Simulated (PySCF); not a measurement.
H$_{5}$Ge$_{2}$, doublet, geometry from GFN2-xTB; PySCF with TPSS/STO-3G.

The PySCF input:
```python
from pyscf import gto, scf, dft

mol = gto.Mole()
mol.atom = '''
    Ge    1.23258525    0.09637649    0.18776274
    Ge   -1.17416721   -0.06661367   -0.13067655
    H     1.74738047    0.69260219   -1.16266780
    H     1.74929896   -1.35567231   -0.07498030
    H    -1.89411738   -0.70056848    1.03398933
    H    -1.84520912    1.27552802   -0.28867929
    H    -1.62673007   -0.86429961   -1.33441975
'''
mol.basis = 'sto-3g'
mol.spin = 1
mol.verbose = 4
mol.build()

mf = dft.UKS(mol)
mf.xc = 'tpss'
mf.init_guess = '1e'
mf = mf.newton()
mf.kernel()
```

What the program printed (banner, timings and long lists left out):

```
PySCF version 2.14.0

[INPUT] verbose = 4
[INPUT] num. atoms = 7
[INPUT] num. electrons = 69
[INPUT] charge = 0
[INPUT] spin (= nelec alpha-beta = 2S) = 1
[INPUT] symmetry False subgroup None
[INPUT] Mole.unit = angstrom
[INPUT] Symbol           X                Y                Z      unit          X                Y                Z       unit  Magmom
[INPUT]  1 Ge     1.232585250000   0.096376490000   0.187762740000 AA    2.329248547679   0.182125170947   0.354820154998 Bohr   0.0
[INPUT]  2 Ge    -1.174167210000  -0.066613670000  -0.130676550000 AA   -2.218854451345  -0.125881592452  -0.246942890403 Bohr   0.0
[INPUT]  3 H      1.747380470000   0.692602190000  -1.162667800000 AA    3.302070523714   1.308828452374  -2.197123715851 Bohr   0.0
[INPUT]  4 H      1.749298960000  -1.355672310000  -0.074980300000 AA    3.305695944386  -2.561849380556  -0.141692231738 Bohr   0.0
[INPUT]  5 H     -1.894117380000  -0.700568480000   1.033989330000 AA   -3.579363095979  -1.323882558703   1.953956649423 Bohr   0.0
[INPUT]  6 H     -1.845209120000   1.275528020000  -0.288679290000 AA   -3.486939879350   2.410398622009  -0.545524795934 Bohr   0.0
[INPUT]  7 H     -1.626730070000  -0.864299610000  -1.334419750000 AA   -3.074074310895  -1.633289552468  -2.521687862711 Bohr   0.0

nuclear repulsion = 305.476850043143
number of shells = 21
number of NR pGTOs = 123
number of NR cGTOs = 41
basis = sto-3g
ecp = {}

******** <class 'pyscf.soscf.newton_ah.SecondOrderUKS'> ********
method = SecondOrderUKS
initial guess = 1e
damping factor = 0
level_shift factor = 0
DIIS = <class 'pyscf.scf.diis.CDIIS'>
diis_start_cycle = 1
diis_space = 8
diis_damp = 0
SCF conv_tol = 1e-09
SCF conv_tol_grad = None
SCF max_cycles = 50
direct_scf = True
direct_scf_tol = 1e-13
number electrons alpha = 35  beta = 34
XC library pyscf.dft.libxc version 7.1.2
    S. Lehtola, C. Steigemann, M. J. T. Oliveira, and M. A. L. Marques,  SoftwareX 7, 1–5 (2018)
XC functionals = tpss
    J. Tao, J. P. Perdew, V. N. Staroverov, and G. E. Scuseria,  Phys. Rev. Lett. 91, 146401 (2003)
    J. P. Perdew, J. Tao, V. N. Staroverov, and G. E. Scuseria,  J. Chem. Phys. 120, 6898 (2004)
    J. Tao, J. P. Perdew, V. N. Staroverov, and G. E. Scuseria,  Phys. Rev. Lett. 91, 146401 (2003)
    J. P. Perdew, J. Tao, V. N. Staroverov, and G. E. Scuseria,  J. Chem. Phys. 120, 6898 (2004)
radial grids:
    Treutler-Ahlrichs [JCP 102, 346 (1995); DOI:10.1063/1.469408] (M4) radial grids

becke partition: Becke, JCP 88, 2547 (1988); DOI:10.1063/1.454033
pruning grids: <function nwchem_prune>
grids dens level: 3
symmetrized grids: False
atomic radii adjust function: <function treutler_atomic_radii_adjust>
small_rho_cutoff = 0
******** <class 'pyscf.dft.uks.UKS'> Newton solver flags ********
SCF tol = 1e-09
conv_tol_grad = None
max. SCF cycles = 50
direct_scf = True
direct_scf_tol = 1e-13
max_cycle_inner = 12
max_stepsize = 0.05
ah_start_tol = 1e+09
ah_level_shift = 0
ah_conv_tol = 1e-12
ah_lindep = 1e-14
ah_start_cycle = 1
ah_max_cycle = 40
ah_grad_trust_region = 2.5
kf_interval = 4
kf_trust_region = 5
canonicalization = True
Set conv_tol_grad to 3.16228e-05
Initial guess from hcore.

tot grids = 90320

Initial guess E= -4059.50674070737  |g|= 4.1782
macro= 0  E= -4088.79229954697  delta_E= -29.2856  |g|= 8.37531  3 KF 15 JK
macro= 1  E= -4102.33358605163  delta_E= -13.5413  |g|= 3.75158  3 KF 15 JK
macro= 2  E= -4104.87026673564  delta_E= -2.53668  |g|= 2.51346  3 KF 15 JK
macro= 3  E= -4107.15838127744  delta_E= -2.28811  |g|= 1.69074  3 KF 15 JK
macro= 4  E= -4108.74565025409  delta_E= -1.58727  |g|= 0.506653  3 KF 16 JK
macro= 5  E= -4108.99998409352  delta_E= -0.254334  |g|= 0.159601  3 KF 18 JK
macro= 6  E= -4109.02741556473  delta_E= -0.0274315  |g|= 0.0344132  3 KF 10 JK
macro= 7  E= -4109.02812501184  delta_E= -0.000709447  |g|= 0.0174235  3 KF 14 JK
macro= 8  E= -4109.026848547  delta_E= 0.00127646  |g|= 0.014246  2 KF 8 JK
macro= 9  E= -4109.02926363644  delta_E= -0.00241509  |g|= 0.00288989  4 KF 15 JK
macro= 10  E= -4109.02931746484  delta_E= -5.38284e-05  |g|= 0.000441115  4 KF 20 JK
macro= 11  E= -4109.02931767192  delta_E= -2.07085e-07  |g|= 3.01886e-05  2 KF 15 JK
macro= 12  E= -4109.02931767193  delta_E= -1.27329e-11  |g|= 1.18947e-05  1 KF 2 JK
Canonicalize SCF orbitals
macro X = 13  E=-4109.02931767193  |g|= 1.18947e-05  total 38 KF 192 JK
converged SCF energy = -4109.02931767193  <S^2> = 0.75148487  2S+1 = 2.0014843
```
